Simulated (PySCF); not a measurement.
Gas-phase reaction: 2 B3O3H3 + B2O3 = 2 B(OH)3 + 3 B2O

Energies from PySCF (xtb for GFN2), thermal terms from the rigid-rotor harmonic-oscillator model, ideal gas at 1 bar. S°(298 K) at PBE0/def2-TZVP differs from the NASA 1993 table for B2O (+19 J/mol/K); whether the harmonic model or the table's entry is off was not settled. † marks an energy on the PBE0/def2-TZVP geometry and frequencies; other levels use their own. 6-31G* has spherical d functions here. All species are closed-shell singlets. The harmonic model lacks anharmonicity and excited electronic states, which grow with temperature; levels with a mode under 35 cm⁻¹ are left out. Strong static correlation: B2O. Internal rotation in B(OH)3 is treated as a harmonic vibration of one conformer, which makes the entropy rough. Soft modes under 120 cm⁻¹ make the harmonic entropy rough for B2O3, B2O. Warning, point group unlike the PBE0 one: B2O3 (GFN2-xTB).

ΔH° and ΔS° at 298 K: GFN2-xTB 2255 kJ, 358 J/K; HF/6-31G* 1747 kJ, 387 J/K; HF/def2-TZVP† 1590 kJ, 422 J/K.

With the heat capacities included, give log10 K (1 bar) at 600, 800, 1000, 1600, 2000 K from GFN2-xTB, HF/6-31G*, HF/def2-TZVP†.


```tsv
T (K)	GFN2-xTB	HF/6-31G*	HF/def2-TZVP†
600	-177.3	-131.4	-116.0
800	-128.2	-93.1	-81.2
1000	-98.7	-70.2	-60.3
1600	-54.8	-35.8	-29.0
2000	-40.2	-24.4	-18.7
```
